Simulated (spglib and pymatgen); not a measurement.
**Ta₃AlB₈ in P6/mmm**

```cif
data_AlB8Ta3
_chemical_formula_sum 'Ta3 Al1 B8'
_space_group_name_H-M_alt 'P6/mmm'
_space_group_IT_number 191
_space_group_name_Hall '-P 6 2'
_cell_length_a 3.04823
_cell_length_b 3.04823
_cell_length_c 13.45184
_cell_angle_alpha 90.000
_cell_angle_beta 90.000
_cell_angle_gamma 120.000
loop_
_atom_site_label
_atom_site_type_symbol
_atom_site_symmetry_multiplicity
_atom_site_Wyckoff_symbol
_atom_site_fract_x
_atom_site_fract_y
_atom_site_fract_z
_atom_site_occupancy
Ta1 Ta 2 e 0.00000 0.00000 0.25470 1
Ta2 Ta 1 b 0.00000 0.00000 0.50000 1
Al1 Al 1 a 0.00000 0.00000 0.00000 1
B1 B 4 h 0.33333 0.66667 0.12056 1
B2 B 4 h 0.33333 0.66667 0.37582 1
```

How many optical modes are there at Γ, of which symmetry, and which show in IR and Raman spectra?

Point group 6/mmm, 12 atoms in the primitive cell, 36 modes. Γ = 3A1g + 2B1g + 3E1g + 2E2g + 5A2u + 2B2u + 5E1u + 2E2u. Acoustic: A2u + E1u. IR active: 4A2u + 4E1u. Raman active: 3A1g + 3E1g + 2E2g. Silent: 2B1g + 2B2u + 2E2u. (Labels as in phonopy's character tables, standard setting.)

Can this crystal be polar, piezoelectric or chiral, and how many independent tensor components has it?


| Item | Value |
|---|---|
| Point group | 6/mmm |
| Centre of inversion | yes |
| Chiral (Sohncke) group | no |
| Spontaneous polarisation | forbidden |
| Dielectric tensor | 2 independent; non-zero ε11, ε22, ε33 |
| Piezoelectric tensor | all zero |
| Elastic tensor | 5 independent; non-zero C11, C12, C13, C22, C23, C33, C44, C55, C66 |

(Cartesian frame: a along x, b in the xy plane; Voigt indices.)

The structure is the DFT-relaxed one (GGA, GGA+U or r2SCAN) of Materials Project entry mp-1217997. Analysis: spglib and pymatgen, 0.01 Å.
